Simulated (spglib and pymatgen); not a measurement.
```cif
data_Ir4Nd4P4
_chemical_formula_sum 'Nd4 P4 Ir4'
_space_group_name_H-M_alt 'I41md'
_space_group_IT_number 109
_space_group_name_Hall 'I 4bw -2'
_cell_length_a 4.11060
_cell_length_b 4.11060
_cell_length_c 14.16228
_cell_angle_alpha 90.000
_cell_angle_beta 90.000
_cell_angle_gamma 90.000
loop_
_atom_site_label
_atom_site_type_symbol
_atom_site_symmetry_multiplicity
_atom_site_Wyckoff_symbol
_atom_site_fract_x
_atom_site_fract_y
_atom_site_fract_z
_atom_site_occupancy
Nd1 Nd 4 a 0.00000 0.00000 0.24917 1
P1 P 4 a 0.00000 0.00000 0.67019 1
Ir1 Ir 4 a 0.00000 0.00000 0.83794 1
```

Problem. Which lines does a powder of this crystal give with neutron radiation (λ = 1.5401 Å)?

Solution. Simulated powder pattern, neutron, λ = 1.5401 Å (kinematic, ideal powder, no thermal factors, coherent scattering alone; the 30 strongest lines at most, above 1 %, up to 2θ = 90°):

```
2θ (°)  d (Å)  I/Imax (%)       hkl
------  -----  ----------  --------
22.50   3.948          18     (101)
25.12   3.541         2.4     (004)
28.77   3.100          25     (103)
33.28   2.689         100     (112)
38.56   2.332          70     (105)
44.01   2.055          64     (200)
49.70   1.832          13     (116)
49.97   1.823         8.3     (211)
50.20   1.815          41     (107)
51.34   1.778         2.6     (204)
51.57   1.770         2.0     (008)
53.43   1.713          17     (213)
59.92   1.542          67     (215)
63.20   1.470         3.9     (109)
63.99   1.453          35     (220)
68.75   1.364         2.5     (301)
68.94   1.361          51     (217)
70.07   1.341         5.1     (208)
71.63   1.316         5.5     (303)
74.07   1.279          54     (312)
74.43   1.273          31  (1 1 10)
77.26   1.233          24     (305)
77.62   1.229         2.2  (1 0 11)
80.21   1.195         5.7     (219)
81.46   1.180          13  (0 0 12)
85.11   1.139          13     (316)
85.32   1.136         4.0     (321)
85.49   1.135          20     (307)
86.56   1.123         4.0     (228)
88.03   1.108         8.7     (323)
```

Structure: Materials Project mp-12922, relaxed with DFT. By spglib and pymatgen, symprec 0.01 Å.
